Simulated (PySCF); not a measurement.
Gas-phase reaction: 3 CH2 + CH4 → C4H10 (n-butane)

Method: PySCF energies plus ideal-gas RRHO corrections (1 bar). 'Table' is the NASA 1993 thermochemical table (part measured, part estimated). † marks an energy on the PBE0/def2-TZVP geometry and frequencies; other levels use their own. 6-31G* has spherical d functions here. Open shells (unrestricted): CH2 (multiplicity 3); the rest are closed-shell singlets. The table's entry may be an old estimate for CH2 (not checked at source).

PBE/def2-TZVP† gives ΔH°(298 K) = -1226.9 kJ.

### Question
What does HF/6-31G* give, and where does the table lie?

### Answer
HF/6-31G*: -812.3 kJ. Table: -1217.6 kJ.
